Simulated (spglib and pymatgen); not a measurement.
# VCo: one structure

Space group Pm-3m (No. 221); a = b = c = 2.890 Å, α = β = γ = 90.00°

| atom | site | symmetry | x | y | z |
|---|---|---|---|---|---|
| V | 1a | m-3m | 0.0000 | 0.0000 | 0.0000 |
| Co | 1b | m-3m | 0.5000 | 0.5000 | 0.5000 |

**Question.** Which lines does a powder of this crystal give with Cu Kα radiation (λ = 1.54184 Å)?

**Answer.** Simulated powder pattern, Cu Kα, λ = 1.54184 Å (kinematic, ideal powder, no thermal factors, no anomalous dispersion; the 30 strongest lines at most, above 1 %, up to 2θ = 90°):

```csv
2θ (°),I/Imax (%),hkl
30.94,1.5,(100)
44.32,100,(110)
64.47,15,(200)
81.58,28,(211)
```

Structure: Materials Project mp-1002109, relaxed with DFT. (spglib and pymatgen; tolerance 0.01 Å.)
